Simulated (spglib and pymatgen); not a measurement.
# LaIn2: a form to analyse

```
LaIn2
1.0
   -2.39103     3.87025     4.61221
    2.39103    -3.87025     4.61221
    2.39103     3.87025    -4.61221
La In
2 4
Cartesian
  0.00000   1.93512   4.06318
  2.39103   1.93512   0.54904
  0.00000   4.28196   1.47379
  2.39103  -0.41172   3.13843
  2.39103   3.45853  -3.13843
  0.00000   0.41172   7.75064
```

Problem. Give the reciprocal lattice vectors (with 2π) and the volume of the Brillouin zone.

Solution. rows in 1/Å:
```
0.0000  0.8117  0.6811
1.3139  0.0000  0.6811
1.3139  0.8117  0.0000
```

Zone volume 1.453 Å⁻³.

Problem. Reduce the Γ-centred 8×8×8 Monkhorst–Pack mesh by symmetry and time reversal: how many points are left?

Solution. 95 of 512.

Problem. Which high-symmetry points and path would a band plot use?

Solution. One answer among several that fit: the path of Hinuma et al. (seekpath, lattice type oI1): Γ–X, X–F_2, Σ_0–Γ, Γ–Y_0, U_0–X, Γ–R, R–W, W–S, S–Γ, Γ–T, T–W.

```
point       k1       k2       k3
-----  -------  -------  -------
Γ       0.0000   0.0000   0.0000
X       0.5000   0.5000  -0.5000
F_2     0.3172   0.6828  -0.3172
Σ_0    -0.3172   0.3172   0.3172
Y_0     0.4260  -0.4260   0.4260
U_0     0.5740   0.4260  -0.4260
R       0.0000   0.5000   0.0000
W       0.2500   0.2500   0.2500
S       0.5000   0.0000   0.0000
T       0.0000   0.0000   0.5000
```

Structure: Materials Project mp-22282, relaxed with DFT. Worked out with spglib and pymatgen to 0.01 Å.
